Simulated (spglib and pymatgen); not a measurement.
This cell was written in a non-standard basis with a shifted origin.

```
CELL_PARAMETERS angstrom
      0.00000     7.16217     6.99132
      0.00000     3.58108    13.98263
      3.10131     5.37163     0.00000
ATOMIC_POSITIONS crystal
  Al 0.79111 0.02306 0.02460
  Al 0.19328 0.65291 0.59041
  Al 0.32491 0.08709 0.02460
  Al 0.79111 0.02306 0.59041
  Al 0.05801 0.05508 0.52460
  Al 0.92274 0.45725 0.45878
  Al 0.05801 0.55508 0.52460
  Al 0.32491 0.08709 0.45878
  Al 0.05801 0.55508 0.02460
  Tb 0.05801 0.05508 0.02460
  Tb 0.27528 0.62054 0.02460
  Tb 0.84074 0.48962 0.02460
```

### Question
Find the space group, the conventional cell and the occupied Wyckoff positions.

### Answer
Trigonal, point group -3m, Pearson symbol hR12; the primitive cell holds 12 atoms. Sites, in one of the equivalent choices of origin:

Space group R-3m, hexagonal axes (No. 166); a = b = 6.2026 Å, c = 20.9740 Å, α = β = 90.00°, γ = 120.00°

| atom | site | symmetry | x | y | z |
|---|---|---|---|---|---|
| Tb | 6c | 3m | 0.0000 | 0.0000 | 0.2173 |
| Tb | 3a | -3m | 0.0000 | 0.0000 | 0.0000 |
| Al | 18h | .m | 0.1886 | 0.3772 | 0.1103 |
| Al | 9e | .2/m | 0.0000 | 0.5000 | 0.0000 |

Coordinates from mp-369 of the Materials Project (computed, not measured). (spglib and pymatgen; tolerance 0.01 Å.)
